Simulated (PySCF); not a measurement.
Gas-phase reaction: GaOH + 2 ClO + H2O ⇌ GaHCl2 + 2 HO2. Level: PBE0/def2-TZVP; standard pressure 1 bar.

Method: PySCF energies plus ideal-gas RRHO corrections (1 bar). Open shells (unrestricted): ClO (multiplicity 2, electronic degeneracy 4), HO2 (multiplicity 2); the rest are closed-shell singlets. Spin-orbit splitting is ignored; it lowers the true energy and changes the entropy of ClO. Ga: all electrons, no relativistic terms. GaOH, GaHCl2: computed as isolated molecules; such fragments, hydroxides, amides, oligomers or adducts are transient or little studied in the gas. The harmonic model lacks anharmonicity and excited electronic states, which grow with temperature; levels with a mode under 35 cm⁻¹ are left out.

| T (K) | 1000/T (1/K) | log10 K |
|---|---|---|
| 1200 | 0.8333 | -2.87 |
| 1400 | 0.7143 | -3.43 |
| 1600 | 0.6250 | ? |
| 1800 | 0.5556 | -4.15 |
| 2000 | 0.5000 | -4.39 |
| 2500 | 0.4000 | -4.81 |

Question: Fit log10 K = a + b·(1000/T) to the five rows, get the mean ΔH° and ΔS°, and predict log10 K at 1600 K.

Answer: Means: 1000/T = 0.6006, log10 K = -3.930. Sums of products about the means: Sxy = 0.53622, Sxx = 0.119463, so b = Sxy/Sxx = 4.49 and a = -3.930 − (4.49)×0.6006 = -6.63.
ΔH° = −R ln 10 × 1000 K × b = −19.145 × (4.49) = -86 kJ; ΔS° = R ln 10 × a = -127 J/K. The run's own values go from -91 kJ and -130 J/K at 1200 K to -77 kJ and -123 J/K at 2500 K.
Prediction at 1600 K: -6.63 + (4.49)×0.6250 = -3.82. The computed value is -3.84, 0.02 from the line.
For scale, ΔH°(298 K) is -93 kJ at this level, -83 kJ at ωB97M-V/def2-TZVP†, and runs from -182 to 40 kJ over the 13 levels computed († marks an energy on the PBE0/def2-TZVP geometry).
